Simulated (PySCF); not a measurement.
Energy landscape of H2Al, doublet: symmetric bend, bond length relaxed. Scanned: H-Al-H angle. Other coordinates (Al-H bond length) were minimised at B3LYP/def2-TZVP.

The free coordinates were minimised at B3LYP/def2-TZVP in PySCF; the energy column is CCSD(T) on UHF/cc-pVTZ, 5 core orbitals frozen run with PySCF, in kcal/mol.

| a / ° | Al-H bond length / Å | E |
|---|---|---|
| 180 | 1.555 | 22.8 |
| 172 | 1.563 | 20.7 |
| 164 | 1.579 | 16.2 |
| 156 | 1.589 | 11.5 |
| 148 | 1.593 | 7.3 |
| 140 | 1.595 | 4.0 |
| 132 | 1.596 | 1.6 |
| 124 | 1.598 | 0.2 |
| 116 | 1.600 | 0.0 |
| 108 | 1.604 | 1.0 |
| 100 | 1.608 | 3.3 |
| 92 | 1.614 | 7.2 |
| 84 | 1.621 | 12.7 |
| 76 | 1.630 | 20.0 |
| 68 | 1.640 | 29.2 |
| 60 | 1.649 | 40.6 |
